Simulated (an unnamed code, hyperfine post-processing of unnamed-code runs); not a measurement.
# From spin density to shift: 39K in K2MnSe2

A spin-polarised calculation (DFT, PBEsol+U, plane-wave PAW, default files (PAW set soft_2), collinear spin, scalar-relativistic; the unnamed code) with all Mn moments parallel (S = 2.5 each) puts a spin density ρ↑ − ρ↓ of 0.1618 e/Å³, counted along the moments, at one K nucleus (8 Mn through links of 61 to 70° (6), 120° (2), 129° (2) and 147° (2)). Take g = 2, spin-only moments and Θ = 0 K (a pure Curie law); γ/2π of 39K is 1.9893 MHz/T.

**Task.** Find the contact field, the hyperfine constant and the contact shift at 320 K and 400 K, supposing that the crystal is a paramagnet with these local moments at both.

1. A spin density ρ_s carries a moment density μB ρ_s, and the contact field is B_c = (2μ₀/3) μB ρ_s. For 1 e/Å³ that is 7.769 T, so B_c = 1.257 T.

2. With H = A S·I summed over the ions, A = γB_c/(2πS) = 1.9893 × 1.257 / 2.5 = 1.00 MHz.

3. In a field B0 the paramagnet reaches only a fraction of saturation, M/M_sat = g μB (S + 1) B0 / [3 k_B (T − Θ)]. At 320 K this is 4.8979e-03 per tesla, or 5.73 % at 11.7 T.

4. The shift is that fraction of B_c over B0, so B0 drops out: δ = 1.257 × 4.8979e-03 × 10⁶ = 6160 ppm at 320 K.

5. At 400 K it scales by (320 − Θ)/(400 − Θ) = 0.800, to 4930 ppm.

6. The sign says that the spin at the nucleus is parallel to the Mn moments, as where half-filled orbitals delocalise onto the site. Over this level and the 2 others of the session's ladder with the same moment and an open gap (any hybrids aside), the field runs from 1.10 to 2.09 T. Spin flips in this cell gave a rough Θ of -508 K, not relied on, which would scale the first shift by 0.39. Orbital and pseudocontact parts are not included.

Wall times in the study that this comes from, which may hold more runs than are used here (unnamed code, K2MnSe2, 10 atoms, cutoff 420 eV), all on 4 threads of Arm Neoverse N1, shared host:

| run | level | k-mesh | runs | wall time |
| --- | --- | --- | --- | --- |
| relaxation of atoms and fields at the nuclei | PBEsol+U, spin-polarised | 4×4×4 | 1 | 72 s |
| SCF and fields at the nuclei | PBEsol+U, spin-polarised | 5×5×5 | 3 | 47 to 69 s each |
| SCF and fields at the nuclei | PBEsol, spin-polarised | 5×5×5 | 1 | 45 s |
| SCF and fields at the nuclei | B3LYP, spin-polarised | 3×3×3 | 1 | 4.1 min |
| SCF and fields at the nuclei (altered settings) | PBEsol+U, spin-polarised | 5×5×5 | 1 | 51 s |

[Hosts, paths, dates, database ids (printed as entryN), source tags and the programs' standing remarks are cut or masked in the printed files.]
